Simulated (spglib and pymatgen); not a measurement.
**Rb$_{2}$NaVCl$_{6}$ structure problem**

A powder of Rb₂NaVCl₆ is cubic.

Simulated powder pattern, Cu Kα, λ = 1.54184 Å (kinematic, ideal powder, no thermal factors, no anomalous dispersion; the 18 strongest lines at most, above 1 %, up to 2θ = 90°):

```tsv
2θ (°)	I/Imax (%)
14.86	16
24.37	77
29.97	93
34.74	100
42.90	33
45.64	5.9
49.95	63
52.41	2.4
56.34	18
59.35	31
62.28	20
64.42	3.2
67.91	18
73.33	8.8
78.59	7.8
81.19	12
83.76	24
88.88	5.1
```

Question: Index the lines and give the lattice centring and cell parameters.

Answer: With 1/d² = (h² + k² + l²)/a², the values of sin²θ stand in the ratios 3 : 8 : 12 : 16 : 24 : 27 : 32 : 35 : 40 : 44 : 48 : 51 : 56 : 64 : 72 : 76 : 80 : 88. Centring F, a = b = c = 10.329 Å, α = β = γ = 90.00°. Lines: 14.86° (111), 24.37° (220), 29.97° (222), 34.74° (400), 42.90° (422), 45.64° (511)+(333), 49.95° (440), 52.41° (531), 56.34° (620), 59.35° (622), 62.28° (444), 64.42° (551)+(711), 67.91° (642), 73.33° (800), 78.59° (822)+(660), 81.19° (662), 83.76° (840), 88.88° (664). The structure behind the pattern has space group Fm-3m (No. 225); the lines alone need not fix it.

Coordinates from mp-1206768 of the Materials Project (computed, not measured). By spglib and pymatgen, symprec 0.01 Å.
